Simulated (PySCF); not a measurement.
Gas-phase reaction: SiCl2 + Si → 2 SiCl

Computed with PySCF and rigid-rotor harmonic-oscillator thermochemistry at 1 bar. 'Table' is the NASA 1993 thermochemical table (part measured, part estimated). After a fit of one offset per element over all species, the range-separated, M06-2X, PBE0/def2-QZVP and CCSD(T)/def2-TZVPP enthalpies, where run, lie to one side of the table for SiCl (-55 kJ/mol): a fault of the table's entry, another state or a shared error of the levels is possible; this was not checked at source. † marks an energy on the PBE0/def2-TZVP geometry and frequencies; other levels use their own. MP2 and CCSD(T) freeze the core. Open shells (unrestricted): Si (multiplicity 3, electronic degeneracy 9), SiCl (multiplicity 2, electronic degeneracy 4); the rest are closed-shell singlets. Spin-orbit splitting is ignored; it lowers the true energy and changes the entropy of Si, SiCl. For this reaction the table lies outside the span of B3LYP, CCSD(T), M06-2X, MP2, PBE0, r2SCAN, ωB97M-V, ωB97X-V in their largest bases here; which side is off was not settled. MP2 isn't extrapolated to the basis-set limit; its ΔH°(298 K) is 26.9 kJ in def2-SVP and 24.3 kJ in def2-TZVPP. CCSD(T) isn't extrapolated to the basis-set limit; its ΔH°(298 K) is 20.8 kJ in def2-SVP and 15.1 kJ in def2-TZVPP. The harmonic model lacks anharmonicity and excited electronic states, which grow with temperature; levels with a mode under 35 cm⁻¹ are left out. The table's entry may be an old estimate for SiCl2, SiCl (not checked at source).

```json
[
 {"level": "table", "ΔH°(298 K), kJ": "115.3", "minus table": "-", "ΔG°(600 K), kJ": "99.7"},
 {"level": "CCSD(T)/def2-SVP†", "ΔH°(298 K), kJ": "20.8", "minus table": "-94.5", "ΔG°(600 K), kJ": "5.2"},
 {"level": "HF/def2-TZVP†", "ΔH°(298 K), kJ": "12.2", "minus table": "-103.1", "ΔG°(600 K), kJ": "-3.4"},
 {"level": "MP2/def2-SVP†", "ΔH°(298 K), kJ": "26.9", "minus table": "-88.4", "ΔG°(600 K), kJ": "11.3"},
 {"level": "PBE/def2-SVP", "ΔH°(298 K), kJ": "-0.2", "minus table": "-115.5", "ΔG°(600 K), kJ": "-15.6"},
 {"level": "PBE0/def2-TZVP", "ΔH°(298 K), kJ": "0.4", "minus table": "-114.9", "ΔG°(600 K), kJ": "-15.2"},
 {"level": "r2SCAN/def2-TZVP†", "ΔH°(298 K), kJ": "2.0", "minus table": "-113.3", "ΔG°(600 K), kJ": "-13.6"},
 {"level": "LDA/def2-TZVP†", "ΔH°(298 K), kJ": "-1.0", "minus table": "-116.3", "ΔG°(600 K), kJ": "-16.6"},
 {"level": "ωB97M-V/def2-TZVP†", "ΔH°(298 K), kJ": "10.5", "minus table": "-104.8", "ΔG°(600 K), kJ": "-5.1"}
]
```
